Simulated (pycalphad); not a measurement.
Source of the numbers: pycalphad with the COST 507 light-alloy database (1999); pressure 1 atm. These are 1990s assessments: newer ones move some temperatures and phases. Diffusion is slow at the low end, where real alloys seldom reach equilibrium.

Molar enthalpy of Mg-6.219Al-0.647Cu (wt.%) in equilibrium (SER reference):

```
T (K)  H (kJ/mol)                       phases
-----  ----------  ---------------------------
1050        29.98                       LIQUID
1010        28.61                       LIQUID
970         27.25                       LIQUID
930         25.88                       LIQUID
910         25.20                       LIQUID
890         24.53                       LIQUID
850         17.67              HCP_A3 + LIQUID
810         15.20              HCP_A3 + LIQUID
770         13.65              HCP_A3 + LIQUID
750         12.71           HCP_A3 + LAVES_C36
730         12.11           HCP_A3 + LAVES_C36
690         10.90  HCP_A3 + QPHASE + LAVES_C36
650          9.71              HCP_A3 + QPHASE
610          8.57              HCP_A3 + QPHASE
570          7.42        HCP_A3 + QPHASE + TAU
530          6.22    HCP_A3 + TAU + ALMG_GAMMA
490          4.98    HCP_A3 + ALMG_GAMMA + TAU
450          3.78    HCP_A3 + ALMG_GAMMA + TAU
410          2.62    HCP_A3 + ALMG_GAMMA + TAU
370          1.51    HCP_A3 + ALMG_GAMMA + TAU
```

Cooling from 890 K to 750 K, across the freezing range, releases 11.8 kJ/mol, or 481 J/g. The slope is 34 J/(mol K) in the liquid and 30 J/(mol K) just below the solidus, where it includes any heat of precipitation. Liquidus 889 K, solidus 752 K. Changes were sought between steps of 20 K, so a narrower field can be missed.

Database names, with the compositions (at.%) that they take in these runs: LAVES_C36: Al 36 Mg 33 Cu 30; QPHASE: Al 44 Mg 37 Cu 19; TAU: Al 48-50 Mg 40 Cu 10; ALMG_GAMMA: Mg 59 Al 41. HCP_A3 is hcp.
